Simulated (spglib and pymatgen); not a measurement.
Space group Pnma (No. 62); a = 8.602 Å, b = 6.668 Å, c = 4.753 Å, α = β = γ = 90.00°

```tsv
atom	site	symmetry	x	y	z
Zn	4a	-1	0.0000	0.0000	0.0000
S	4c	.m.	0.1786	0.2500	0.4715
O	8d	1	0.1252	0.0667	0.3341
O	4c	.m.	0.1263	0.2500	0.7679
O	4c	.m.	0.3528	0.2500	0.4534
```

Problem. Generate every atomic position in the conventional cell.

Solution. 24 atoms, in fractional coordinates:

```
atom       x       y       z
----  ------  ------  ------
Zn    0.0000  0.0000  0.0000
Zn    0.0000  0.5000  0.0000
Zn    0.5000  0.0000  0.5000
Zn    0.5000  0.5000  0.5000
S     0.1786  0.2500  0.4715
S     0.3214  0.7500  0.9715
S     0.6786  0.2500  0.0285
S     0.8214  0.7500  0.5285
O     0.1252  0.0667  0.3341
O     0.1252  0.4333  0.3341
O     0.3748  0.5667  0.8341
O     0.3748  0.9333  0.8341
O     0.6252  0.0667  0.1659
O     0.6252  0.4333  0.1659
O     0.8748  0.5667  0.6659
O     0.8748  0.9333  0.6659
O     0.1263  0.2500  0.7679
O     0.3737  0.7500  0.2679
O     0.6263  0.2500  0.7321
O     0.8737  0.7500  0.2321
O     0.1472  0.7500  0.9534
O     0.3528  0.2500  0.4534
O     0.6472  0.7500  0.5466
O     0.8528  0.2500  0.0466
```

The structure is the DFT-relaxed one (GGA, GGA+U or r2SCAN) of Materials Project entry mp-5126. Analysis: spglib and pymatgen, 0.01 Å.
